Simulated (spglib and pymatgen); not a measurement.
Space group Cmcm (No. 63); a = 3.6152 Å, b = 14.8465 Å, c = 5.2284 Å, α = 90.00°, β = 90.00°, γ = 90.00°

```tsv
atom	site	symmetry	x	y	z
Na	4c	m2m	0.0000	0.6957	0.2500
Al	4c	m2m	0.0000	0.0854	0.7500
F	8f	m..	0.0000	0.1707	0.5121
F	4a	2/m..	0.0000	0.0000	0.0000
F	4c	m2m	0.0000	0.4188	0.2500
```

Task: Describe the stacking of atomic layers parallel to (100) and the surface mesh of an ideal cut.

Result: Surface mesh 5.228 Å × 14.846 Å, angle 90.0°, area 77.62 Å². The stacking repeats (up to a lateral shift) every 1.808 Å. Layers (atoms within 0.1 Å grouped), per mesh:

```csv
layer,height (Å),atoms,formal charge,gap to next (Å)
1,0.00,Al2 F8 Na2,0,1.81
```

With formal charges Na +1, Al +3, F -1: every layer is neutral, Tasker type I (non-polar).

Coordinates from mp-1102077 of the Materials Project (computed, not measured). By spglib and pymatgen, symprec 0.01 Å.
